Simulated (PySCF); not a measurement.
Gas-phase reaction: SiF₃OH + 2 H₂O → SiF(OH)₃ + 2 HF

Method: PySCF energies (xtb for GFN2) plus ideal-gas RRHO corrections (1 bar). † marks an energy on the PBE0/def2-TZVP geometry and frequencies; other levels use their own. CCSD(T) freezes the core. 6-31G* has spherical d functions here. All species are closed-shell singlets. B3LYP is the form with VWN-RPA correlation. SiF₃OH, SiF(OH)₃: computed as isolated molecules; such fragments, hydroxides, amides, oligomers or adducts are transient or little studied in the gas. CCSD(T) isn't extrapolated to the basis-set limit. Warning, point group unlike the PBE0 one: SiF(OH)₃ (B3LYP/6-31G*, PBE/def2-SVP).

```json
[
 {"level": "B3LYP/6-31G*", "ΔH°(298 K), kJ": "___"},
 {"level": "BLYP/def2-TZVP†", "ΔH°(298 K), kJ": "___"},
 {"level": "CCSD(T)/def2-SVP†", "ΔH°(298 K), kJ": "67"},
 {"level": "GFN2-xTB", "ΔH°(298 K), kJ": "79"},
 {"level": "PBE/def2-SVP", "ΔH°(298 K), kJ": "___"},
 {"level": "PBE0/def2-QZVP†", "ΔH°(298 K), kJ": "72"},
 {"level": "r2SCAN/def2-TZVP†", "ΔH°(298 K), kJ": "76"},
 {"level": "LDA/def2-TZVP†", "ΔH°(298 K), kJ": "63"},
 {"level": "ωB97M-V/def2-TZVP†", "ΔH°(298 K), kJ": "___"}
]
```

### Question
Fill in the missing entries.

### Answer

- B3LYP/6-31G*, ΔH°(298 K), kJ: 122
- BLYP/def2-TZVP†, ΔH°(298 K), kJ: 81
- PBE/def2-SVP, ΔH°(298 K), kJ: 76
- ωB97M-V/def2-TZVP†, ΔH°(298 K), kJ: 71
